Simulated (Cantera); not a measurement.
Predominance diagram of Li at 627 °C against the partial pressures of O2 and F2 (log10, bar). Standard-state values (1 bar) from the NASA 1993 polynomials, evaluated with Cantera. Candidates: Li(l), LiF(s), Li2O(s). Only these pure phases compete in this equilibrium. Not in the tables: the peroxide.

```
log p(F2) \ log p(O2)
        columns: -35, -33.2, -31.5, -29.8, -28, -26.2, -24.5, -22.8, -21, -19.2, -17.5, -15.8, -14, -12.2, -10.5, -8.8, -7, -5.2, -3.5, -1.8, 0
      1  A A A A A A A A A A A A A A A A A A A A A
   -2.7  A A A A A A A A A A A A A A A A A A A A A
   -6.3  A A A A A A A A A A A A A A A A A A A A A
    -10  A A A A A A A A A A A A A A A A A A A A A
  -13.7  A A A A A A A A A A A A A A A A A A A A A
  -17.3  A A A A A A A A A A A A A A A A A A A A A
    -21  A A A A A A A A A A A A A A A A A A A A A
  -24.7  A A A A A A A A A A A A A A A A A A A A A
  -28.3  A A A A A A A A A A A A A A A A A A A A A
    -32  A A A A A A A A A A A A A A A A A A A A A
  -35.7  A A A A A A A A A A A A A A A A A A B B B
  -39.3  A A A A A A A A A A A A A A B B B B B B B
    -43  A A A A A A A A A A B B B B B B B B B B B
```

A: LiF(s); B: Li2O(s).
